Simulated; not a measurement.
Band structure of LaAlNi4 (P1, 6 atoms in the cell).

```
LaAlNi4
1.0
    2.57526    -4.22438     0.00000
    2.57526     4.22438     0.00000
    0.00000     0.00000     4.02643
La Al Ni
1 1 4
Direct
  0.49993   0.50158   0.99570
  0.00249   0.99950   0.50982
  0.17181   0.84093   0.00498
  0.82534   0.17094   0.99578
  0.00337   0.49930   0.50045
  0.49706   0.98776   0.49328
```

Method: PBEsol, PAW files made with PBE (plane waves).

Settings: kpoints.mp_grid.grid = 4 4 4; hamiltonian.xc = pbesol; hamiltonian.pseudopotentials = {kind: paw} (the program's default PAW files); scf.occupations.method = gaussian; scf.occupations.width = 0.2 eV; kpoints.band_path.npoints = 8.

The starting cell comes from a database of computed structures (which also holds hypothetical and non-ambient phases and stackings), without a prior relaxation at this level. Its atoms were displaced at random from the sites of space group no. 65. Spin polarisation is off.

Levels in eV from the Fermi level, bands 40 to 47:
```csv
point,40,41,42,43,44,45,46,47
Γ,-0.79,-0.08,-0.04,0.06,0.37,0.68,0.72,1.42
X,-0.91,-0.78,-0.71,-0.64,0.82,1.81,1.97,2.04
S,-0.86,-0.82,-0.74,-0.26,0.13,1.34,2.22,2.38
R,-0.90,-0.88,-0.69,-0.48,-0.29,0.86,1.45,1.93
A,-0.86,-0.71,-0.62,-0.12,-0.01,0.34,1.09,2.34
Z,-0.83,-0.76,-0.66,-0.51,-0.26,-0.17,-0.06,0.76
Y,-0.92,-0.86,-0.75,-0.06,0.68,1.02,1.97,2.52
X1,-0.91,-0.78,-0.71,-0.64,0.82,1.81,1.97,2.04
A1,-0.86,-0.71,-0.62,-0.12,-0.01,0.34,1.09,2.34
T,-0.68,-0.63,-0.61,-0.13,0.02,1.20,1.65,1.71
```

Bands cross the Fermi level along this path, so the cell is metallic at this level.

Keys are those of the program.
